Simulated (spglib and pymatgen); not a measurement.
Li14P2(N2O)3 in P-3

Space group P-3 (No. 147); a = b = 5.6986 Å, c = 8.0720 Å, α = β = 90.00°, γ = 120.00°

```json
[
 {"atom": "Li", "site": "6g", "symmetry": "1", "x": "0.3784", "y": "0.0827", "z": "0.0910"},
 {"atom": "Li", "site": "6g", "symmetry": "1", "x": "0.0429", "y": "0.3527", "z": "0.5892"},
 {"atom": "Li", "site": "2c", "symmetry": "3..", "x": "0.0000", "y": "0.0000", "z": "0.2497"},
 {"atom": "P", "site": "2d", "symmetry": "3..", "x": "0.3333", "y": "0.6667", "z": "0.2259"},
 {"atom": "N", "site": "6g", "symmetry": "1", "x": "0.3056", "y": "0.3768", "z": "0.1742"},
 {"atom": "O", "site": "2d", "symmetry": "3..", "x": "0.3333", "y": "0.6667", "z": "0.4463"},
 {"atom": "O", "site": "1b", "symmetry": "-3..", "x": "0.0000", "y": "0.0000", "z": "0.5000"}
]
```

Q: Describe the stacking of atomic layers parallel to (001) and the surface mesh of an ideal cut.

A: Surface mesh 5.699 Å × 5.699 Å, angle 120.0°, area 28.12 Å². The stacking repeats (up to a lateral shift) every 8.072 Å. Layers (atoms within 0.1 Å grouped), per mesh:

```
layer  height (Å)  atoms  gap to next (Å)
-----  ----------  -----  ---------------
1            0.00    Li3             0.67
2            0.67     N3             0.42
3            1.09      P             0.19
4            1.28     Li             1.30
5            2.58    Li3             0.29
6            2.87      O             0.43
7            3.30      O             0.43
8            3.73      O             0.29
9            4.02    Li3             1.30
10           5.32     Li             0.19
11           5.51      P             0.42
12           5.93     N3             0.67
13           6.60    Li3             1.47
```

Coordinates from mp-1020011 of the Materials Project (computed, not measured). Analysis: spglib and pymatgen, 0.01 Å.
